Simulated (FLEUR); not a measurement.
## Collinear magnetic orders of CrRh3 with FLEUR

A self-consistent run ends on one state, which hangs on the start. Several orders of CrRh3 are started in FLEUR and their energies compared.

Calculated with FLEUR MaX-R8.1; PBE; all-electron FLAPW, Dirac cores, scalar-relativistic bands.

## (1) The structure

It takes space group Pm-3m (No. 221, cubic). The conventional cell has a = 3.791 Å, b = 3.791 Å, c = 3.791 Å, α = 90.00°, β = 90.00°, γ = 90.00°. Nearest to Cr lie 12 Rh at 2.68 Å. Nearest to Rh lie 4 Cr at 2.68 Å and 8 Rh at 2.68 Å. Farther neighbours are not listed.

The cell comes from a database of computed structures and need not be the stable phase.

## (2) Start 1: ferro +

The parallel start is the test of whether parallel moments hold.

inpgen writes inp.xml from crystal.txt; cutoffs, mixing, functional, smearing and local orbitals are then set in the file. The k list default-1 (kpts.xml, not shown) is a Γ-centred 8×8×8 mesh; where the ranks do not divide the number of points, some are split in two of half the weight.

Input file inp.xml:

```
<?xml version="1.0" encoding="UTF-8" standalone="no"?>
<fleurInput fleurInputVersion="0.39">
   <comment>
      CrRh3
   </comment>
   <calculationSetup>
      <cutoffs Kmax="3.6" Gmax="10.8" GmaxXC="10.8" numbands="0"/>
      <scfLoop itmax="90" minDistance="0.00002" maxIterBroyd="15" imix="Anderson" alpha="0.05" precondParam="0.0" spinf="2.0" sdNocoIR="T"/>
      <coreElectrons ctail="T" frcor="F" kcrel="0" coretail_lmax="0"/>
      <xcFunctional name="pbe" relativisticCorrections="F"/>
      <magnetism jspins="2"/>
      <soc l_soc="F" theta="0.0" phi="0.0" spav="F"/>
      <expertModes spex="0" secvar="F"/>
      <geometryOptimization l_f="F" forcealpha="1.0" forcemix="BFGS" epsdisp="0.00001" epsforce="0.00001"/>
      <ldaU l_linMix="F" mixParam="0.05" spinf="1.0"/>
   </calculationSetup>
   <cell>
      <bzIntegration valenceElectrons="59.0" mode="hist" fermiSmearingEnergy="0.00183747">
         <kPointListSelection listName="default-1"/>
         <xi:include xmlns:xi="http://www.w3.org/2001/XInclude" href="kpts.xml"> </xi:include>
      </bzIntegration>
      <xi:include xmlns:xi="http://www.w3.org/2001/XInclude" href="sym.xml"> </xi:include>
      <bulkLattice scale="1.0">
         <bravaisMatrix>
            <row-1>    7.1631071504005668     0.0000000000000000     0.0000000000000000</row-1>
            <row-2>    0.0000000000000000     7.1631071504005668     0.0000000000000000</row-2>
            <row-3>    0.0000000000000000     0.0000000000000000     7.1631071504005668</row-3>
         </bravaisMatrix>
      </bulkLattice>
   </cell>
   <atomSpecies>
      <species name="Chromium (2.500" element="Cr" atomicNumber="24">
         <mtSphere radius="2.47" gridPoints="817" logIncrement="0.015"/>
         <atomicCutoffs lmax="10" lnonsphr="8"/>
         <electronConfig flipSpins="F">
            <coreConfig>(1s1/2) (2s1/2) (2p1/2) (2p3/2)</coreConfig>
            <valenceConfig>(3s1/2) (3p1/2) (3p3/2) (4s1/2) (3d3/2) (3d5/2)</valenceConfig>
            <stateOccupation state="(4s1/2)" spinUp="0.5" spinDown="0.5"/>
            <stateOccupation state="(3d3/2)" spinUp="1.0" spinDown="1.0"/>
            <stateOccupation state="(3d5/2)" spinUp="2.75" spinDown="0.25"/>
         </electronConfig>
         <energyParameters s="4" p="4" d="3" f="4"/>
         <lo type="SCLO" l="0" n="3" eDeriv="0"/>
         <lo type="SCLO" l="1" n="3" eDeriv="0"/>
      </species>
      <species name="Rhodium (Rh)" element="Rh" atomicNumber="45">
         <mtSphere radius="2.47" gridPoints="817" logIncrement="0.016"/>
         <atomicCutoffs lmax="10" lnonsphr="8"/>
         <electronConfig flipSpins="F">
            <coreConfig>(1s1/2) (2s1/2) (2p1/2) (2p3/2) (3s1/2) (3p1/2) (3p3/2) (4s1/2) (3d3/2) (3d5/2)</coreConfig>
            <valenceConfig>(4p1/2) (4p3/2) (5s1/2) (4d3/2) (4d5/2)</valenceConfig>
            <stateOccupation state="(5s1/2)" spinUp="0.500000" spinDown="0.500000"/>
            <stateOccupation state="(4d3/2)" spinUp="1.600000" spinDown="1.600000"/>
            <stateOccupation state="(4d5/2)" spinUp="2.400000" spinDown="2.400000"/>
         </electronConfig>
         <energyParameters s="5" p="5" d="4" f="4"/>
         <lo type="SCLO" l="1" n="4" eDeriv="0"/>
      </species>
   </atomSpecies>
   <atomGroups>
      <atomGroup species="Chromium (2.500">
         <relPos label="                   1">.0000000000 .0000000000 .0000000000</relPos>
         <force calculate="T" relaxXYZ="TTT"/>
      </atomGroup>
      <atomGroup species="Rhodium (Rh)">
         <relPos label="                   2">.0000000000 1.000/2.000 1.000/2.000</relPos>
         <relPos label="                   3">1.000/2.000 1.000/2.000 .0000000000</relPos>
         <relPos label="                   4">1.000/2.000 .0000000000 1.000/2.000</relPos>
         <force calculate="T" relaxXYZ="TTT"/>
      </atomGroup>
   </atomGroups>
   <output dos="F" band="F" slice="F">
      <bandDOS minEnergy="-.5*Htr" maxEnergy="0.5*Htr" sigma="0.015" storeEVData="T"/>
      <plotting iplot="0" polar="F">
         <plot TwoD="T" vec1="  1.0  0.0  0.0" vec2="  0.0  1.0  0.0" vec3="  0.0  0.0  1.0" zero="  0.0  0.0  0.0" file="plot"/>
      </plotting>
      <moessbauerParams electricFieldGradient="F" isomerShift="F" coreHyperfine="F" valenceHyperfine="F"/>
   </output>
</fleurInput>
```

Input file crystal.txt:

```
CrRh3
&input film=F cartesian=F /
3.79055306330  0.00000000000  0.00000000000
0.00000000000  3.79055306330  0.00000000000
0.00000000000  0.00000000000  3.79055306330
1.8897261246
1.0 1.0 1.0

4
24 0.00000000000  0.00000000000  0.00000000000 : 2.500
45 0.00000000000  0.50000000000  0.50000000000
45 0.50000000000  0.50000000000  0.00000000000
45 0.50000000000  0.00000000000  0.50000000000

&kpt div1=8 div2=8 div3=8 gamma=T /
```

The run is started by

```console
> OMP_NUM_THREADS=1 inpgen -f crystal.txt > inpgen.log  # inp.xml is then edited as shown
> OMP_NUM_THREADS=1 mpirun -n 4 fleur_MPI > fleur.log
```

Output:

```text
Welcome to FLEUR        (www.flapw.de)
      MaX-Release 8.1          (www.max-centre.eu)

 ========== k-point set info ==========
 Selected k-point list: default-1
 k-point list type: mesh
 0 x 0 x 0
 Number of k points: 36

 ------------Calculation Setup---------------------------
 Number of MPI-tasks      :            4
 Number of PE/node        :            4
 Number of OMP-threads    :            1
 k-points in parallel     :            4
 pe's per k-point         :            1
 No of k-point loops      :            9
 Eigenvalue solver        :       lapack
 Number of basis functions:          328
 Approximate size of matrices (H+S) per k-point:         0.002 GB
 --------------------------------------------------------
 Iteration:     1   Distance:      38.31114796 me/bohr^3
 Iteration:     2   Distance:      20.25624189 me/bohr^3
 Iteration:     3   Distance:      16.27794793 me/bohr^3
 Iteration:     4   Distance:       6.18625655 me/bohr^3
 Iteration:     5   Distance:       5.73714345 me/bohr^3
 Iteration:     6   Distance:       2.06824950 me/bohr^3
 Iteration:     7   Distance:       1.91687577 me/bohr^3
 Iteration:     8   Distance:       0.82635976 me/bohr^3
 Iteration:     9   Distance:       0.41433420 me/bohr^3
 Iteration:    10   Distance:       0.26477609 me/bohr^3
 Iteration:    11   Distance:       0.12265485 me/bohr^3
 Iteration:    12   Distance:       0.06519627 me/bohr^3
 Iteration:    13   Distance:       0.06253902 me/bohr^3
 Iteration:    14   Distance:       0.03288625 me/bohr^3
 Iteration:    15   Distance:       0.02817740 me/bohr^3
 Iteration:    16   Distance:       0.03070959 me/bohr^3
 Iteration:    17   Distance:       0.03048014 me/bohr^3
 Iteration:    18   Distance:       0.01600294 me/bohr^3
 Iteration:    19   Distance:       0.00521569 me/bohr^3
 Iteration:    20   Distance:       0.00124707 me/bohr^3
 Iteration:    21   Distance:       0.00106007 me/bohr^3
 Iteration:    22   Distance:       0.00028880 me/bohr^3
 Iteration:    23   Distance:       0.00012039 me/bohr^3
 Iteration:    24   Distance:       0.00010603 me/bohr^3
 Iteration:    25   Distance:       0.00002328 me/bohr^3
 Iteration:    26   Distance:       0.00000382 me/bohr^3

 ********************************************************************
 Run finished successfully
 Stop message:
   all done
 ********************************************************************

--- out.xml (last complete iteration) ---
<iteration numberForCurrentRun="   26" overallNumber="   26">
         [... left out ...]
         <bandgap value="0.0184698927" units="eV"/>
         <sumValenceSingleParticleEnergies value="-23.0746742249" units="Htr"/>
         <FermiEnergy value="0.4404740641" units="Htr"/>
         <valenceDensity>
            <mtCharges spin="1">
               <mtCharge atomType="1" total="7.4771803" s="1.2074702" p="3.2159155" d="3.0168469" f="0.0273464"/>
               <mtCharge atomType="2" total="6.8033865" s="0.2012660" p="3.1793319" d="3.3853656" f="0.0285927"/>
            </mtCharges>
            <mtCharges spin="2">
               <mtCharge atomType="1" total="5.5071909" s="1.1885583" p="3.1878606" d="1.0927861" f="0.0280152"/>
               <mtCharge atomType="2" total="7.0327579" s="0.2102819" p="3.1829922" d="3.6065090" f="0.0249768"/>
            </mtCharges>
            <spinDependentCharge spin="1" total="30.1620471" interstitial="2.2747073" mtSpheres="27.8873398"/>
            <spinDependentCharge spin="2" total="28.8379529" interstitial="2.2324884" mtSpheres="26.6054645"/>
            <totalCharge value="59.0000000000"/>
         </valenceDensity>
         [... left out ...]
         <allElectronCharges>
            <spinDependentCharge spin="1" total="80.1620470" interstitial="2.2775182" mtSpheres="77.8845289"/>
            <spinDependentCharge spin="2" total="78.8379529" interstitial="2.2352955" mtSpheres="76.6026574"/>
            <totalCharge value="158.9999999466"/>
         </allElectronCharges>
         <magneticMomentsInMTSpheres units="muBohr">
            <globalMagMoment atomType="1" vec="0.00000   0.00000   1.96999"/>
            <localMagMoment atomType="1" vec="0.00000   0.00000   1.96999"/>
            <globalMagMoment atomType="2" vec="0.00000   0.00000  -0.22937"/>
            <localMagMoment atomType="2" vec="0.00000   0.00000  -0.22937"/>
         </magneticMomentsInMTSpheres>
         <moessbauerParams unitsHFF="kG" unitsIS="e/bohr^3" unitsEFG="Htr/bohr^2">
         </moessbauerParams>
         <totalEnergy value="   -15406.7141549391" units="Htr">
            <sumOfEigenvalues value="    -9165.2918915703">
               <coreElectrons value="-9142.2172173454"/>
               <valenceElectrons value="-23.0746742249"/>
            </sumOfEigenvalues>
            <densityCoulombPotentialIntegral value="-24586.2777287658"/>
            <densityEffectivePotentialIntegral value="-25193.3051131116"/>
            <chargeDenXCDenIntegral value="-465.7150549421"/>
            <FockExchangeEnergyValence value="0.0000000000"/>
            <FockExchangeEnergyCore value="0.0000000000"/>
            <atomTypeDependentContributions atomType="1">
               <electronNucleiInteractionDifferentMTs value="1250.7496078171"/>
               <MadelungTerm value="-10.0072894938"/>
            </atomTypeDependentContributions>
            <atomTypeDependentContributions atomType="2">
               <electronNucleiInteractionDifferentMTs value="17354.7575653653"/>
               <MadelungTerm value="-60.3589944793"/>
            </atomTypeDependentContributions>
            <tkbTimesEntropy value="0.0011253590"/>
            <freeEnergy value="-15406.7152802981"/>
            <extrapolationTo0K value="-15406.7147176186"/>
         </totalEnergy>
         <densityConvergence units="me/bohr^3">
            <chargeDensity spin="1" distance="0.0000029337"/>
            <chargeDensity spin="2" distance="0.0000024189"/>
            <overallChargeDensity distance="0.0000038175"/>
            <spinDensity distance="0.0000037871"/>
         </densityConvergence>
      </iteration>
```

Elapsed: 32 s, on 4 MPI ranks of Intel Xeon 6975P-C (Granite Rapids), shared host; peak memory 0.29 GiB.

Spin moment in the muffin-tin sphere by atom:

```tsv
atom	spin moment in the muffin-tin sphere (μB)
Cr1	1.97
Rh2	-0.23
Rh3	-0.23
Rh4	-0.23
```

Read from the output:

```yaml
free_energy: -419238.0803 eV
program_s_band_gap_on_this_mesh_in_a_metal_only_a_level_spacing: 0.01847 eV
magnetization: 1.324 μB
final_state: ferromagnetic, with opposed induced moments
```

After 26 cycles the largest moment stands at 1.97 μB.

[end of part 1 of 4]

[Logs and program files are shortened in this print: banners, set-up blocks, solver, clock and traceback lines can be left out without a mark of their own.]

[Logs are printed without paths, hosts, clocks, repeated set-up lines and the standing remarks that a program may print on its own settings, such as how far it seeks lower states.]

[Hosts, paths, dates, database ids (printed as entryN), source tags and the programs' standing remarks are cut or masked in the printed files.]

[Where a cell is said to come from a database of computed structures, the database is the Materials Project.]
